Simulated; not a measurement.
A self-consistent single point of a (101) slab of WC (cut from a parent of space group no. 187; 8 atoms in the cell) with the unnamed code.

Level of theory: PBE, PAW files (plane waves; the unnamed code).

```
CELL_PARAMETERS angstrom
      2.91659     0.00000     0.00000
     -1.45829     3.80030     0.00000
      0.00000     0.00000    15.97610
ATOMIC_POSITIONS crystal
  W  0.23143 0.12863 0.31334
  W  0.51389 0.69344 0.43098
  W  0.78897 0.24771 0.55094
  W  0.08484 0.79922 0.66705
  C  0.93704 0.55234 0.33397
  C  0.22307 0.11624 0.44978
  C  0.50588 0.67524 0.56612
  C  0.79661 0.23520 0.68782
```

Reference input (self-consistent single point, DFT, PBE, plane waves, PAW files): basis.ecutwfc = 420 eV; kpoints.mp_grid.grid = 10 7 1; hamiltonian.xc = pbe; hamiltonian.pseudopotentials = {kind: paw} (the program's default PAW files); scf.occupations.method = fermi_dirac; scf.occupations.width = 0.136 eV. This run's input differs from it in these lines:

Input for the unnamed code:
```diff
@@ -15,3 +15,3 @@
 basis:
-  ecutwfc: 420.0
+  ecutwfc: 295.0
 kpoints:
```

The program printed (abridged):

```
SCF iter   1: F=—  HF=-42551.042178 eV  |F-HF|=—  |Δ(HF+E_count)|=         —  Δρ=1.06e-1  dr2=4.79e1  ethr=3.10e-3  ⟨swp⟩=7.3  Hψ=7954  notcnv=0
all-band conjugate gradients solve this SCF's bands
preconditioner: auto → LDOS
SCF iter   2: F=—  HF=-42555.186821 eV  |F-HF|=—  |Δ(HF+E_count)|=    4.14e0  Δρ=1.48e-1  dr2=6.52e1  ethr=3.10e-3  ⟨swp⟩=8.1  Hψ=5869  notcnv=0  defer=10
   [... lines left out ...]
SCF iter   8: F=—  HF=-42542.583372 eV  |F-HF|=—  |Δ(HF+E_count)|=   2.30e-5  Δρ=1.15e-4  dr2=1.08e-4  ethr=4.58e-7  ⟨swp⟩=2.0  Hψ=2313  notcnv=0
SCF iter   9: F=—  HF=-42542.583368 eV  |F-HF|=—  |Δ(HF+E_count)|=   4.12e-6  Δρ=6.88e-5  dr2=2.55e-5  ethr=1.51e-7  ⟨swp⟩=1.9  Hψ=1813  notcnv=0
SCF iter  10: F=—  HF=-42542.583368 eV  |F-HF|=—  |Δ(HF+E_count)|=   2.06e-7  Δρ=1.44e-5  dr2=7.61e-7  ethr=3.54e-8  ⟨swp⟩=2.0  Hψ=2165  notcnv=0
SCF iter  11: F=-42542.583368 eV  HF=-42542.583368 eV  |F-HF|=3.00e-8  |Δ(HF+E_count)|=   2.62e-8  Δρ=4.24e-6  dr2=7.50e-8  ethr=1.39e-10  ⟨swp⟩=11.6  Hψ=10414  notcnv=0
SCF 1 converged in 11 iterations: F = -42542.583368 eV  dr2 = 7.50e-8
Free energy (F): -42542.583368 eV
Internal energy: -42542.373442 eV  (E = F + TS)
E sigma→0 (E₀):  -42542.478405 eV
Entropy (-TS):   -0.209925 eV (-26.241 meV/atom)
Fermi energy:    7.432012 eV
--- Forces (eV/Å), atoms counted from 1 ---
  atom   1  W     -0.13216105     0.28575742     1.55158105
  atom   2  W     -0.17738425    -0.58780608    -0.57657362
  atom   3  W      0.34178256    -0.24279328     0.04058109
  atom   4  W     -0.41169243     1.25298622    -0.05885344
  atom   5  C      0.25640706     0.10210783    -0.55473422
  atom   6  C      0.05163187     0.01784064    -0.61018645
  atom   7  C      0.07576340     0.30970018     0.78152013
  atom   8  C     -0.00434712    -1.13775201    -0.57352747
--- Stress (GPa, compression-positive) ---
       -3.425322       0.174949      -0.799950
        0.174949     -10.775141      -0.391413
       -0.799950      -0.391413      -2.808202
  P = ⅓ Tr σ = -5.6696 GPa (-56.696 kbar)
  The stress holds the Pulay correction. Without it, at fixed plane waves, as pw.x and ABINIT print it: P = -9.3103 GPa
```

The run converged in 11 iterations. Against the reference run the free energy rises by 74.7 meV/atom and the largest force goes from 1.602 to 1.583 eV/Å.

The starting cell comes from a database of computed structures (which also holds hypothetical and non-ambient phases and stackings), without a prior relaxation at this level. The slab is cut from that crystal, and its faces are unrelaxed. Its atoms were displaced at random. Spin-orbit coupling is off. Spin polarisation is off. Forces in this geometry exceed 1 eV/Å. The cutoff lies below the one recommended for these files.
